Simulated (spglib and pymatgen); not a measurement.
## KPH₂O₄ in P2₁2₁2₁

Space group P2₁2₁2₁ (No. 19); a = 7.3283 Å, b = 7.6968 Å, c = 7.7400 Å, α = β = γ = 90.00°

| atom | site | symmetry | x | y | z |
|---|---|---|---|---|---|
| K | 4a | 1 | 0.1696 | 0.2526 | 0.3127 |
| H | 4a | 1 | 0.8850 | 0.3539 | 0.0696 |
| H | 4a | 1 | 0.5673 | 0.0229 | 0.0722 |
| P | 4a | 1 | 0.6765 | 0.2322 | 0.2345 |
| O | 4a | 1 | 0.2871 | 0.1067 | 0.8501 |
| O | 4a | 1 | 0.5745 | 0.1518 | 0.0628 |
| O | 4a | 1 | 0.1925 | 0.5974 | 0.1985 |
| O | 4a | 1 | 0.0373 | 0.1893 | 0.6448 |

Task: How many optical modes are there at Γ, of which symmetry, and which show in IR and Raman spectra?

Result: Point group 222, 32 atoms in the primitive cell, 96 modes. Γ = 24A + 24B1 + 24B2 + 24B3. Acoustic: B1 + B2 + B3. IR active: 23B1 + 23B2 + 23B3. Raman active: 24A + 23B1 + 23B2 + 23B3. Silent: none. (Labels as in phonopy's character tables, standard setting.)

Coordinates from mp-604119 of the Materials Project (computed, not measured). Worked out with spglib and pymatgen to 0.01 Å.
